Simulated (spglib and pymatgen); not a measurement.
HoEr$_{3}$ in P6₃/mmc

Space group P6₃/mmc (No. 194); a = b = 7.1844 Å, c = 5.5251 Å, α = β = 90.00°, γ = 120.00°

| atom | site | symmetry | x | y | z |
|---|---|---|---|---|---|
| Ho | 2d | -6m2 | 0.6667 | 0.3333 | 0.2500 |
| Er | 6h | mm2 | 0.1665 | 0.3329 | 0.2500 |

The cell is strained by -3 % along [001]; perpendicular directions and fractional coordinates are kept.

Problem. Which space group has the crystal after this change?

Solution. Hexagonal, point group 6/mmm (order 24, from 24), Pearson symbol hP8. (No energy is implied.) Sites in one of the equivalent settings:

Space group P6₃/mmc (No. 194); a = b = 7.184 Å, c = 5.359 Å, α = β = 90.00°, γ = 120.00°

| atom | site | symmetry | x | y | z |
|---|---|---|---|---|---|
| Ho | 2d | -6m2 | 0.6667 | 0.3333 | 0.2500 |
| Er | 6h | mm2 | 0.1665 | 0.3329 | 0.2500 |

Structure: Materials Project mp-1184779, relaxed with DFT. (spglib and pymatgen; tolerance 0.01 Å.)
